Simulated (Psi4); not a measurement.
Pair of molecules: H2O (SMILES O) (first 3 atoms) with C3H8O (SMILES CC(C)O); geometry from B3LYP-D3(BJ)/def2-TZVP, rigid monomers moved along the line of their centres of mass till H3···O7 is 3.35 Å.
(charge 0, multiplicity 1):
```xyz
15

O     -0.50999    -0.24999     0.81977
H     -0.89635     0.48937     0.34104
H     -0.84043    -0.16947     1.73175
C      1.37389    -1.09405     5.39626
C      0.46571     0.07829     5.73458
C      1.03633     1.41131     5.29056
O     -0.81333    -0.05827     5.07640
H      2.33627    -0.99074     5.90139
H      1.54620    -1.14097     4.31982
H      0.93082    -2.04001     5.71841
H      0.28867     0.10479     6.81657
H      0.34431     2.22045     5.52578
H      1.21556     1.40399     4.21417
H      1.98186     1.60514     5.79871
H     -1.20193    -0.90306     5.33032
```

Calculation: Psi4 with SAPT0/jun-cc-pV(D+d)Z.

### Question
Give the four SAPT terms and the total, and say what mostly holds the pair together.

### Answer
electrostatics -1.71, exchange 0.07, induction -0.09, dispersion -0.22, total -1.96 kcal/mol; the largest attraction is electrostatics.
